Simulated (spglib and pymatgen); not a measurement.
# Li₃YBi₂: a form to analyse

A powder of Li3YBi2 is trigonal.

Simulated powder pattern, Cu Kα, λ = 1.54184 Å (kinematic, ideal powder, no thermal factors, no anomalous dispersion; the 18 strongest lines at most, above 1 %, up to 2θ = 90°):

```json
[
 {"2θ (°)": "22.13", "I/Imax (%)": "6.9"},
 {"2θ (°)": "24.30", "I/Imax (%)": "14"},
 {"2θ (°)": "25.29", "I/Imax (%)": "100"},
 {"2θ (°)": "33.10", "I/Imax (%)": "36"},
 {"2θ (°)": "38.83", "I/Imax (%)": "35"},
 {"2θ (°)": "43.37", "I/Imax (%)": "26"},
 {"2θ (°)": "46.34", "I/Imax (%)": "16"},
 {"2θ (°)": "46.91", "I/Imax (%)": "20"},
 {"2θ (°)": "49.80", "I/Imax (%)": "5.3"},
 {"2θ (°)": "51.93", "I/Imax (%)": "10"},
 {"2θ (°)": "59.61", "I/Imax (%)": "10"},
 {"2θ (°)": "62.48", "I/Imax (%)": "17"},
 {"2θ (°)": "64.88", "I/Imax (%)": "15"},
 {"2θ (°)": "66.69", "I/Imax (%)": "9.9"},
 {"2θ (°)": "68.14", "I/Imax (%)": "7.1"},
 {"2θ (°)": "70.31", "I/Imax (%)": "6.3"},
 {"2θ (°)": "73.45", "I/Imax (%)": "12"},
 {"2θ (°)": "88.85", "I/Imax (%)": "7.1"}
]
```

Q: Assign Miller indices and find the cell.

A: Centring P, a = 4.6380 Å, b = 4.6380 Å, c = 7.3243 Å, α = 90.00°, β = 90.00°, γ = 120.00°. Lines: 22.13° (1 0 -1 0), 24.30° (0002), 25.29° (0 1 -1 1)+(1 0 -1 1), 33.10° (0 1 -1 2)+(1 0 -1 2), 38.83° (1 1 -2 0), 43.37° (1 0 -1 3)+(0 1 -1 3), 46.34° (1 1 -2 2), 46.91° (2 0 -2 1)+(0 2 -2 1), 49.80° (0004), 51.93° (2 0 -2 2)+(0 2 -2 2), 59.61° (0 2 -2 3)+(2 0 -2 3), 62.48° (1 2 -3 1)+(2 1 -3 1), 64.88° (1 1 -2 4), 66.69° (1 2 -3 2)+(2 1 -3 2), 68.14° (0 1 -1 5)+(1 0 -1 5), 70.31° (3 0 -3 0), 73.45° (2 1 -3 3)+(1 2 -3 3), 88.85° (3 1 -4 1)+(1 3 -4 1). The structure behind the pattern has space group P-3m1 (No. 164); the lines alone need not fix it.

Structure: Materials Project mp-1018782, relaxed with DFT. Analysis: spglib and pymatgen, 0.01 Å.
